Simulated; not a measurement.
Unnamed-code run on a (111) slab of CdF2 (cut from a parent of space group no. 225; 9 atoms in the cell): self-consistent single point.

Method: PBEsol, default PAW files made with PBE (plane waves; the unnamed code).

```
CELL_PARAMETERS angstrom
      3.79987     0.00000     0.00000
      1.89994     3.29079     0.00000
      0.00000     0.00000    21.75650
ATOMIC_POSITIONS crystal
  Cd 0.00000 0.00000 0.35739
  Cd 0.33333 0.33333 0.50000
  Cd 0.66667 0.66667 0.64260
  F  0.66667 0.66667 0.32174
  F  0.33333 0.33333 0.39305
  F  0.00000 0.00000 0.46435
  F  0.66667 0.66667 0.53565
  F  0.33333 0.33333 0.60695
  F  0.00000 0.00000 0.67826
```

Reference input (self-consistent single point, DFT, PBEsol, plane waves, default PAW files made with PBE): basis.ecutwfc = 420 eV; kpoints.mp_grid.grid = 7 7 1; hamiltonian.xc = pbesol; hamiltonian.pseudopotentials = {kind: paw} (the program's default PAW files); scf.occupations.method = fermi_dirac; scf.occupations.width = 0.02 eV. This run's input differs from it in these lines:

Input for the unnamed code:
```diff
@@ -18,3 +18,3 @@
 kpoints:
-  mp_grid: { grid: [7, 7, 1] }
+  mp_grid: { grid: [19, 19, 1] }
 hamiltonian:
```

Output, abridged:

```
SCF iter   1: F=—  HF=-29357.050007 eV  |F-HF|=—  |Δ(HF+E_count)|=         —  Δρ=1.05e-2  dr2=1.93e-1  ethr=1.77e-3  ⟨swp⟩=8.1  Hψ=11278  notcnv=0  defer=16
all-band conjugate gradients solve this SCF's bands
preconditioner: auto → Resta (q_TF=auto, 2.317 Å⁻¹)
SCF iter   2: F=—  HF=-29356.997541 eV  |F-HF|=—  |Δ(HF+E_count)|=   5.25e-2  Δρ=2.75e-3  dr2=1.00e-2  ethr=1.89e-4  ⟨swp⟩=2.4  Hψ=4778  notcnv=0  defer=122
   [... lines left out ...]
SCF iter   5: F=—  HF=-29356.995420 eV  |F-HF|=—  |Δ(HF+E_count)|=   8.45e-5  Δρ=1.35e-4  dr2=3.22e-5  ethr=1.72e-7  ⟨swp⟩=3.0  Hψ=4247  notcnv=0  defer=122
SCF iter   6: F=—  HF=-29356.995464 eV  |F-HF|=—  |Δ(HF+E_count)|=   4.43e-5  Δρ=3.27e-5  dr2=2.53e-6  ethr=3.16e-8  ⟨swp⟩=2.0  Hψ=3990  notcnv=0  defer=122
SCF iter   7: F=—  HF=-29356.995470 eV  |F-HF|=—  |Δ(HF+E_count)|=   6.39e-6  Δρ=1.55e-5  dr2=4.95e-7  ethr=2.48e-9  ⟨swp⟩=2.0  Hψ=4142  notcnv=0  defer=122
SCF iter   8: F=-29356.995470 eV  HF=-29356.995470 eV  |F-HF|=1.98e-8  |Δ(HF+E_count)|=   6.69e-8  Δρ=6.29e-6  dr2=8.01e-8  ethr=9.80e-11  ⟨swp⟩=15.2  Hψ=12458  notcnv=0
SCF 1 converged in 8 iterations: F = -29356.995470 eV  dr2 = 8.01e-8
Free energy (F): -29356.995470 eV
Internal energy: -29356.995470 eV  (E = F + TS)
E sigma→0 (E₀):  -29356.995470 eV
Fermi energy:    -0.314936 eV
--- Forces (eV/Å), atoms counted from 1 ---
  atom   1  Cd    -0.00000000    -0.00000000     0.01887141
  atom   2  Cd     0.00000000     0.00000000     0.00000000
  atom   3  Cd    -0.00000000     0.00000000    -0.01887141
  atom   4  F     -0.00000000    -0.00000000    -0.05789182
  atom   5  F      0.00000000     0.00000000    -0.02011479
  atom   6  F     -0.00000000    -0.00000000     0.00405125
  atom   7  F      0.00000000     0.00000000    -0.00405125
  atom   8  F      0.00000000    -0.00000000     0.02011479
  atom   9  F      0.00000000     0.00000000     0.05789182
--- Stress (GPa, compression-positive) ---
       -1.826092       0.000000      -0.000000
        0.000000      -1.826092       0.000000
        0.000000       0.000000       0.246943
  P = ⅓ Tr σ = -1.1351 GPa (-11.351 kbar)
  The stress holds the Pulay correction. Without it, at fixed plane waves, as pw.x and ABINIT print it: P = -1.4406 GPa
```

The run converged in 8 iterations. Against the reference run the free energy stays essentially unchanged (within 1 meV/atom), the largest force stays at 0.058 eV/Å and the gap on the mesh goes from 3.218 to 3.201 eV.

The starting cell has typed, rounded lattice constants, without a prior relaxation at this level. The slab is cut from that crystal, and its faces are unrelaxed. Its lattice was rescaled by up to half a per cent. Spin polarisation is off, though cut faces can carry moments; a gap of a slab can lie between surface states.

Cost on one core of a shared machine: roughly 40 s.
